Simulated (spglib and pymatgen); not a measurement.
Space group P6₃/mmc (No. 194); a = b = 5.088 Å, c = 8.442 Å, α = β = 90.00°, γ = 120.00°

```json
[
 {"atom": "Rb", "site": "2c", "symmetry": "-6m2", "x": "0.3333", "y": "0.6667", "z": "0.2500"}
]
```

Task: List the strongest reflections for Ag Kα radiation (λ = 0.560885 Å).

Result: Simulated powder pattern, Ag Kα, λ = 0.560885 Å (kinematic, ideal powder, no thermal factors, no anomalous dispersion; the 30 strongest lines at most, above 1 %, up to 2θ = 30°):

```tsv
2θ (°)	d (Å)	I/Imax (%)	hkl
7.30	4.407	22	(1 0 -1 0)
7.62	4.221	27	(0002)
8.23	3.906	100	(1 0 -1 1)
10.56	3.048	18	(1 0 -1 2)
12.66	2.544	23	(1 1 -2 0)
13.58	2.372	28	(1 0 -1 3)
14.63	2.203	3.9	(2 0 -2 0)
14.79	2.179	30	(1 1 -2 2)
15.12	2.132	21	(2 0 -2 1)
15.27	2.111	4.6	(0004)
16.51	1.953	5.5	(2 0 -2 2)
16.94	1.903	5.1	(1 0 -1 4)
18.61	1.735	12	(2 0 -2 3)
19.39	1.666	3.5	(2 1 -3 0)
19.77	1.634	20	(2 1 -3 1)
19.88	1.624	13	(1 1 -2 4)
20.49	1.577	8.8	(1 0 -1 5)
20.86	1.549	5.6	(2 1 -3 2)
22.01	1.469	4.8	(3 0 -3 0)
22.57	1.433	13	(2 1 -3 3)
23.33	1.387	8.0	(3 0 -3 2)
24.16	1.340	7.2	(2 0 -2 5)+(1 0 -1 6)
26.33	1.231	5.5	(1 1 -2 6)
26.62	1.218	5.3	(2 2 -4 2)
26.81	1.210	7.8	(3 1 -4 1)
26.90	1.206	5.1	(3 0 -3 4)
27.36	1.186	8.5	(2 1 -3 5)+(2 0 -2 6)
27.90	1.163	3.4	(1 0 -1 7)
28.98	1.121	6.1	(3 1 -4 3)
29.83	1.089	3.7	(2 2 -4 4)
```

Coordinates from mp-975129 of the Materials Project (computed, not measured). By spglib and pymatgen, symprec 0.01 Å.
